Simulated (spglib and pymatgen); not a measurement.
Film: Sn(BiTe2)2, R-3m, hexagonal axes (No. 166), a = b = 4.4391 Å, c = 43.3659 Å, α = β = 90.00°, γ = 120.00°.

Substrate: AlN, P6₃mc (No. 186), a = b = 3.1286 Å, c = 5.0170 Å, α = β = 90.00°, γ = 120.00°; face (100).

Find a small coincidence cell for low-index faces of Sn(BiTe2)2 on AlN (100), and its misfit.

Several could match; the one computed here: lattice matching after Zur and McGill, cells up to 250 Å², about 3 % in length and 1 % in angle, strain as put on the film; geometry alone, chemistry at the interface ignored.

| film face | film meshes | substrate meshes | area (Å²) | side 1 (Å) | side 2 (Å) | angle (°) | strain 1 (%) | strain 2 (%) |
|---|---|---|---|---|---|---|---|---|
| (001) | 9 | 10 | 157.0 | 11.83 | 13.48 | 79.9 | +0.7 | +1.2 |
| (100) | none | – | – | – | – | – | – | – |
| (110) | none | – | – | – | – | – | – | – |
| (012) | none | – | – | – | – | – | – | – |

AlN: The structure is the DFT-relaxed one (GGA, GGA+U or r2SCAN) of Materials Project entry mp-661.

Coordinates from mp-38605 of the Materials Project (computed, not measured). By spglib and pymatgen, symprec 0.01 Å.
